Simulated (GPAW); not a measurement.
**A self-consistent single point of TiZn3 (P1, 4 atoms in the cell) with GPAW**

Method: PBEsol, GPAW PAW datasets PBEsol (made by gpaw-setup) (plane waves; GPAW).

Input as run:

```python
from ase import Atoms
from ase.units import GPa
from gpaw import GPAW, PW, FermiDirac

atoms = Atoms(['Ti', 'Zn', 'Zn', 'Zn'],
              cell=[[3.880830, 0.000000, 0.000000],
                    [0.000000, 3.880830, 0.000000],
                    [0.000000, 0.000000, 3.880830]],
              positions=[[-0.017805, 0.037698, 0.003858],
                         [0.009617, 1.933488, 1.922846],
                         [1.992080, 0.018127, 1.943229],
                         [1.896938, 1.891513, 0.010897]],
              pbc=True)

calc = GPAW(mode=PW(850),
            xc='PBEsol',
            kpts=(5, 5, 5),
            occupations=FermiDirac(0.136),
            nbands=-12,
            symmetry={'symmorphic': False, 'tolerance': 0.0005},
            maxiter=100)

atoms.calc = calc

energy = atoms.get_potential_energy()
print('Energy (eV):', round(energy, 6))
forces = atoms.get_forces()
print('Forces (eV/Ang):')
print(forces.round(5))
stress = atoms.get_stress()
print('Stress (GPa, Voigt):', (stress / GPa).round(4))
```

Log, with long lists cut:

```
Input parameters:
  kpts: [5 5 5]
  maxiter: 100
  mode: {ecut: 850.0,
         name: pw}
  nbands: -12
  occupations: {fixmagmom: False,
                name: fermi-dirac,
                width: 0.136}
  symmetry: {symmorphic: False,
             tolerance: 0.0005}
  xc: PBEsol

species:
  Ti:
    name: Titanium
    Z: 22.0
    valence: 12
    core: 10
    charge: 0.0
    file: Ti.PBEsol.gz

    # Using partial waves for Ti as LCAO basis

  Zn:
    name: Zinc
    Z: 30.0
    valence: 12
    core: 18
    charge: 0.0
    file: Zn.PBEsol.gz

    # Using partial waves for Zn as LCAO basis

Reference energy: -169665.984478  # eV

Spin-paired calculation

Convergence criteria:
 Maximum [total energy] change in last 3 cyles: 0.0005 eV / valence electron
 Maximum integral of absolute [dens]ity change: 0.0001 electrons / valence electron
 Maximum integral of absolute [eigenst]ate change: 4e-08 eV^2 / valence electron
 Maximum number of scf [iter]ations: 100

Symmetries present (total): 1
Symmetries with fractional translations: 0
125 k-points: 5 x 5 x 5 Monkhorst-Pack grid
63 k-points in the irreducible part of the Brillouin zone
       k-points in crystal coordinates                weights
   0:     0.00000000    0.00000000    0.00000000          1/125
   1:     0.00000000    0.00000000    0.20000000          2/125
   2:     0.00000000    0.00000000    0.40000000          2/125
   [... 7 lines left out ...]
          ...
  62:     0.40000000    0.40000000    0.40000000          2/125

Wave functions: Plane wave expansion
  Cutoff energy: 850.000 eV
  Number of coefficients (min, max): 3269, 3305
  Pulay-stress correction: 0.000000 eV/Ang^3 (de/decut=0.000000)

Occupation numbers: Fermi-Dirac:
  width: 0.1360  # eV

Eigensolver

Densities:
  Coarse grid: 27*27*27 grid
  Fine grid: 54*54*54 grid
  Total Charge: 0.000000

Density mixing:
  Method: separate
  Backend: pulay
  Linear mixing parameter: 0.05
  old densities: 5
  Damping of long wavelength oscillations: 50

Hamiltonian:
  XC and Coulomb potentials evaluated on a 54*54*54 grid
  External potential:
    NoExternalPotential

XC parameters: PBEsol with 2 nearest neighbor stencil

Number of atoms: 4
Number of atomic orbitals: 40
Number of bands in calculation: 36
Number of valence electrons: 48
Bands to converge: occupied

Density initialized from atomic densities
  36 bands from LCAO basis set

Atomic positions and initial magnetic moments

Positions:
   0 Ti    -0.017805    0.037698    0.003858    ( 0.0000,  0.0000,  0.0000)
   1 Zn     0.009617    1.933488    1.922846    ( 0.0000,  0.0000,  0.0000)
   2 Zn     1.992080    0.018127    1.943229    ( 0.0000,  0.0000,  0.0000)
   3 Zn     1.896938    1.891513    0.010897    ( 0.0000,  0.0000,  0.0000)

Unit cell:
           periodic     x           y           z      points  spacing
  1. axis:    yes    3.880830    0.000000    0.000000    27     0.1437
  2. axis:    yes    0.000000    3.880830    0.000000    27     0.1437
  3. axis:    yes    0.000000    0.000000    3.880830    27     0.1437

  Lengths:   3.880830   3.880830   3.880830
  Angles:   90.000000  90.000000  90.000000

Effective grid spacing dv^(1/3) = 0.1437

     iter     time        total  log10-change:
                         energy   eigst   dens
iter:   1 --:--:--   -13.721224
iter:   2 --:--:--   -13.631262   -0.62  -1.44
iter:   3 --:--:--   -13.142397   -1.51  -1.47
iter:   4 --:--:--   -13.111508   -1.43  -1.59
iter:   5 --:--:--   -13.392911   -1.38  -1.79
iter:   6 --:--:--   -13.085258   -1.92  -1.85
iter:   7 --:--:--   -13.007358   -1.82  -2.00
iter:   8 --:--:--   -13.002933   -3.30  -2.66
iter:   9 --:--:--   -12.992026c  -3.54  -2.58
iter:  10 --:--:--   -12.990435c  -4.25  -2.63
iter:  11 --:--:--   -12.986875c  -3.95  -2.73
iter:  12 --:--:--   -12.985825c  -3.16  -2.87
iter:  13 --:--:--   -12.983890c  -3.90  -3.07
iter:  14 --:--:--   -12.983922c  -5.15  -3.49
iter:  15 --:--:--   -12.984210c  -4.28  -3.52
iter:  16 --:--:--   -12.984169c  -5.91  -3.43
iter:  17 --:--:--   -12.983916c  -4.87  -3.44
iter:  18 --:--:--   -12.983909c  -6.70  -3.77
iter:  19 --:--:--   -12.983882c  -5.19  -3.71
iter:  20 --:--:--   -12.983933c  -6.15  -3.90
iter:  21 --:--:--   -12.983932c  -7.65c -4.13c

Converged after 21 iterations.

Dipole moment: (0.227340, -1.070926, -0.249494) |e|*Ang

Energy contributions relative to reference atoms: (reference = -169665.984478)

Kinetic:         -5.612042
Potential:      +10.630154
External:        +0.000000
XC:             -17.759363
Entropy (-ST):   -0.195338
Local:           -0.145012
SIC:             +0.000000
--------------------------
Free energy:    -13.081601
Extrapolated:   -12.983932

Showing only first 2 kpts
 Kpt  Band  Eigenvalues  Occupancy
  0    22      7.48880    0.42587
  0    23      7.50963    0.37680
  0    24      7.52686    0.33958
  0    25      8.85754    0.00002

  1    22      7.22665    1.30056
  1    23      7.24573    1.23549
  1    24      8.20823    0.00272
  1    25      8.84152    0.00003

Fermi level: 7.31101

No gap
No difference between direct/indirect transitions
Energy (eV): -12.983932

Forces in eV/Ang:
  0 Ti    0.19302   -0.54694   -0.08746
  1 Zn   -0.03555    0.23975    0.12348
  2 Zn   -0.30241   -0.13427    0.02715
  3 Zn    0.14629    0.43612   -0.06432

Stress tensor:
     0.008701    -0.000988     0.000286
    -0.000988     0.010310    -0.000281
     0.000286    -0.000281     0.008716
Stress (GPa, Voigt): [ 1.3941  1.6519  1.3965 -0.045   0.0458 -0.1583]
```

The run converged in 21 iterations. GPAW prints stress with tension positive.

The starting cell comes from a database of computed structures (which also holds hypothetical and non-ambient phases and stackings), without a prior relaxation at this level. Its atoms were displaced at random from the sites of space group no. 221. Spin polarisation is off.

Cost on one core of a shared machine: roughly 3 min.
